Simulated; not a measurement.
Input and output of a self-consistent single point for a (101) slab of ZnO (parent structure as set up here; 12 atoms in the cell) (unnamed code).

Computed with BLYP, default PAW files made with PBE (plane waves; the unnamed code).

```
CELL_PARAMETERS angstrom
      3.23341     0.00000     0.00000
      0.00000     5.20148     0.00000
      0.00000     0.00000    16.33190
ATOMIC_POSITIONS crystal
  Zn 0.00000 0.88941 0.34287
  Zn 0.50000 0.40560 0.34697
  Zn 0.00000 0.50298 0.49795
  Zn 0.50000 0.01918 0.50205
  Zn 0.00000 0.11655 0.65303
  Zn 0.50000 0.63275 0.65712
  O  0.00000 0.55090 0.38369
  O  0.50000 0.74411 0.30615
  O  0.00000 0.16447 0.53877
  O  0.50000 0.35768 0.46123
  O  0.00000 0.77804 0.69385
  O  0.50000 0.97126 0.61631
```

Reference input (self-consistent single point, DFT, revPBE, plane waves, default PAW files made with PBE): basis.ecutwfc = 420 eV; kpoints.mp_grid.grid = 7 5 1; hamiltonian.xc = revpbe; hamiltonian.pseudopotentials = {kind: paw} (the program's default PAW files); scf.occupations.method = methfessel_paxton; scf.occupations.width = 0.136 eV. This run's input differs from it in these lines:

Input for the unnamed code:
```diff
@@ -24,3 +24,3 @@
 hamiltonian:
-  xc: revpbe
+  xc: blyp
   pseudopotentials: { kind: paw }
```

Log, with long lists cut:

```
SCF iter   1: F=—  HF=-23374.244309 eV  |F-HF|=—  |Δ(HF+E_count)|=         —  Δρ=1.46e-2  dr2=6.01e-1  ethr=1.77e-3  ⟨swp⟩=8.0  Hψ=3770  notcnv=0  defer=18
all-band conjugate gradients solve this SCF's bands
preconditioner: auto → LDOS
SCF iter   2: F=—  HF=-23374.158728 eV  |F-HF|=—  |Δ(HF+E_count)|=   8.56e-2  S|Δr|=    0.00e0  Δρ=8.43e-3  dr2=1.12e-1  ethr=5.57e-4  ⟨swp⟩=2.8  Hψ=1599  notcnv=0  defer=59
   [... lines left out ...]
SCF iter  12: F=—  HF=-23374.140266 eV  |F-HF|=—  |Δ(HF+E_count)|=   3.11e-5  S|Δr|=    0.00e0  Δρ=1.46e-5  dr2=8.41e-7  ethr=6.05e-9  ⟨swp⟩=3.2  Hψ=1479  notcnv=0  defer=54
SCF iter  13: F=—  HF=-23374.140267 eV  |F-HF|=—  |Δ(HF+E_count)|=   1.23e-6  S|Δr|=    0.00e0  Δρ=8.72e-6  dr2=3.39e-7  ethr=7.79e-10  ⟨swp⟩=2.0  Hψ=1307  notcnv=0  defer=54
SCF iter  14: F=-23374.140268 eV  HF=-23374.140268 eV  |F-HF|=4.25e-8  |Δ(HF+E_count)|=   8.72e-8  S|Δr|=    0.00e0  Δρ=4.01e-6  dr2=6.10e-8  ethr=9.26e-11  ⟨swp⟩=15.3  Hψ=4723  notcnv=0
SCF 1 converged in 14 iterations: F = -23374.140268 eV  dr2 = 6.10e-8
Stability not checked (fill_not_monotonic)
Free energy (F): -23374.140268 eV
Internal energy: -23374.132774 eV  (E = F + TS)
E sigma→0 (E₀):  -23374.138394 eV
Entropy (-TS):   -0.007493 eV (-0.624 meV/atom)
Fermi energy:    1.982823 eV
--- Forces (eV/Å), atoms counted from 1 ---
  atom   1  Zn     0.00000000     1.30448709    -1.09002759
  atom   2  Zn     0.00000000    -1.25543392    -1.73091586
  atom   3  Zn     0.00000000     1.82212512     1.19956729
  atom   4  Zn     0.00000000    -1.82212512    -1.19956729
   [... lines left out ...]
  atom  12  O      0.00000000     0.55228807    -0.06937722
--- Stress (GPa, compression-positive) ---
       27.995628       0.000000       0.000000
        0.000000      14.834070     -10.663666
        0.000000     -10.663667      18.112064
  P = ⅓ Tr σ = 20.3139 GPa (203.139 kbar)
  The stress holds the Pulay correction. Without it, at fixed plane waves, as pw.x and ABINIT print it: P = 19.9220 GPa
```

The run converged in 14 iterations. Against the reference run the largest force goes from 4.114 to 4.204 eV/Å.

The starting cell was generated: these elements placed on a structure prototype, without a prior relaxation; it need not be a known phase or ordering of this composition. The slab is cut from that crystal, and its faces are unrelaxed. Spin polarisation is off, though cut faces can carry moments; the slab shows no gap. Forces in this geometry exceed 1 eV/Å.
